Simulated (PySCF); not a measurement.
Gas-phase reaction: B2H6 + 3 C4H10 (n-butane) = 2 B + 6 C2H6

Energies from PySCF (xtb for GFN2), thermal terms from the rigid-rotor harmonic-oscillator model, ideal gas at 1 bar. † marks an energy on the PBE0/def2-TZVP geometry and frequencies; other levels use their own. CCSD(T) freezes the core. 6-31G* has spherical d functions here. Open shells (unrestricted): B (multiplicity 2); the rest are closed-shell singlets. GFN2 has no spin-polarisation term. Spin-orbit splitting is ignored; it lowers the true energy and changes the entropy of B. CCSD(T) isn't extrapolated to the basis-set limit.

```
level               ΔH°(298 K), kJ
------------------  --------------
CCSD(T)/def2-SVP†              949
GFN2-xTB                      1517
HF/6-31G*                      748
HF/def2-TZVP†           (withheld)
PBE/def2-SVP            (withheld)
r2SCAN/def2-TZVP†       (withheld)
LDA/def2-TZVP†          (withheld)
ωB97M-V/def2-TZVP†            1004
```

Fill in the missing entries.


- HF/def2-TZVP†, ΔH°(298 K), kJ: 723
- PBE/def2-SVP, ΔH°(298 K), kJ: 1063
- r2SCAN/def2-TZVP†, ΔH°(298 K), kJ: 1020
- LDA/def2-TZVP†, ΔH°(298 K), kJ: 1237
